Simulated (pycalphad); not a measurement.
# Phase fractions of Al-8.32Mg-3.58Mn (at.%)

Source of the numbers: pycalphad with the COST 507 light-alloy database (1999); pressure 1 atm. The database dates from 1999; later assessments differ in places, in temperatures and in the compounds included. Phase fractions are per mole of atoms. Kinetics are ignored, which matters at the lower temperatures.

```tsv
T (K)	LIQUID	AL4MN	AL6MN	FCC_A1	ALMG_BETA	AL12MN
1100	1.000	-	-	-	-	-
1050	0.972	0.028	-	-	-	-
1000	0.902	0.098	-	-	-	-
950	0.863	0.137	-	-	-	-
900	0.768	-	0.232	-	-	-
850	0.356	-	0.243	0.401	-	-
800	0.080	-	0.247	0.673	-	-
750	-	-	0.249	0.751	-	-
700	-	-	0.250	0.750	-	-
650	-	-	0.250	0.750	-	-
600	-	-	0.251	0.694	0.055	-
550	-	-	0.251	0.644	0.105	-
500	-	-	0.251	0.608	0.141	-
450	-	-	0.251	0.582	0.167	-
400	-	-	-	0.337	0.197	0.465
350	-	-	-	0.330	0.205	0.465
```

Database names, with the compositions (at.%) that they take in these runs: AL4MN: Al 80 Mn 20; AL6MN: Al 86 Mn 14; ALMG_BETA: Al 61 Mg 39; AL12MN: Al 92 Mn 8. FCC_A1 is fcc.
